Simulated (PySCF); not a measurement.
Gas-phase reaction: BHCl₂ + 2 BHF₂ = BH₂Cl + 2 BF₂ + HCl

Computed with PySCF and rigid-rotor harmonic-oscillator thermochemistry at 1 bar. † marks an energy on the PBE0/def2-TZVP geometry and frequencies; other levels use their own. CCSD(T) freezes the core. 6-31G* has spherical d functions here. Open shells (unrestricted): BF₂ (multiplicity 2); the rest are closed-shell singlets. B3LYP is the form with VWN-RPA correlation. BH₂Cl: computed as isolated molecules; such fragments, hydroxides, amides, oligomers or adducts are transient or little studied in the gas. CCSD(T) isn't extrapolated to the basis-set limit; its ΔH°(298 K) is 563.6 kJ in def2-SVP and 548.0 kJ in def2-TZVPP. The harmonic model lacks anharmonicity and excited electronic states, which grow with temperature; levels with a mode under 35 cm⁻¹ are left out.

```csv
level,"ΔE electronic, kJ","ΔH°(298 K), kJ","ΔS°(298 K), J/K","ΔG°(1800 K), kJ"
B3LYP/6-31G*,583,566,158,281
CCSD(T)/def2-SVP†,579,564,157,280
M06-2X/def2-TZVP†,555,540,157,256
PBE/def2-SVP,571,555,157,272
LDA/def2-TZVP†,601,585,157,302
ωB97X-V/def2-TZVP†,575,560,157,276
```
ΔH° is lowest at M06-2X/def2-TZVP† and highest at LDA/def2-TZVP†. No reference value is set beside these.
